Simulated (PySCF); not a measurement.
C2H6FNSi. Atoms are numbered in the order given.

```xyz
11

Si     0.4031    -0.2263     0.4527
N      1.9228     0.3917    -0.0772
F     -0.1098    -1.5734    -0.3590
C     -0.9193     1.0567     0.1558
C     -2.0278     0.7889    -0.5641
H      0.5750    -0.6504     1.8794
H      2.7910    -0.0937     0.1597
H      1.9961     0.8525    -0.9873
H     -0.7900     2.0697     0.5806
H     -2.1933    -0.2105    -1.0020
H     -2.8105     1.5457    -0.7478
```
Charge 0, spin multiplicity 1.

The structure is a stationary point at PBE-D3(BJ)/def2-SVP. This is a generated structure with no PubChem entry under its InChIKey; it may be hypothetical. Other conformers were not sampled.

Level of theory: PySCF with PBE-D3(BJ)/def2-SVP.

Frequencies are harmonic and unscaled.

Computed normal modes with their intensities:
```tsv
mode	ν (cm⁻¹)	IR (km/mol)	moving atoms (share of kinetic energy)
1	88	0.6	C 43 %, H 35 %, N 15 %
2	164	1.8	F 38 %, C 30 %, H 20 %
3	214	1.5	H 49 %, C 20 %, N 15 %, F 9 %
4	280	29.4	H 45 %, F 25 %, Si 15 %, N 11 %
5	322	19.1	H 67 %, Si 13 %, F 10 %, N 9 %
6	402	4.5	C 37 %, H 27 %, Si 22 %, F 10 %
7	405	171.6	H 62 %, N 31 %
8	504	28.3	H 67 %, C 27 %
9	649	10.4	C 46 %, H 27 %, Si 15 %
10	712	33.6	H 81 %, N 8 %
11	793	44.4	F 37 %, H 34 %, Si 21 %
12	851	89.1	H 61 %, Si 18 %, N 17 %
13	873	128.5	H 56 %, Si 20 %, N 15 %
14	912	212.1	Si 37 %, H 37 %, N 18 %
15	961	22.6	H 72 %, C 28 %
16	973	23.1	H 79 %, C 15 %
17	1010	14.7	H 94 %
18	1230	2.0	H 71 %, C 28 %
19	1366	15.6	H 85 %, C 15 %
20	1490	47.0	H 89 %, N 11 %
21	1621	10.6	C 87 %, H 13 %
22	2195	137.1	H 97 %
23	3051	13.5	H 95 %
24	3073	4.0	H 92 %, C 8 %
25	3148	5.2	H 89 %, C 11 %
26	3494	23.8	H 96 %
27	3592	27.6	H 91 %, N 9 %
```
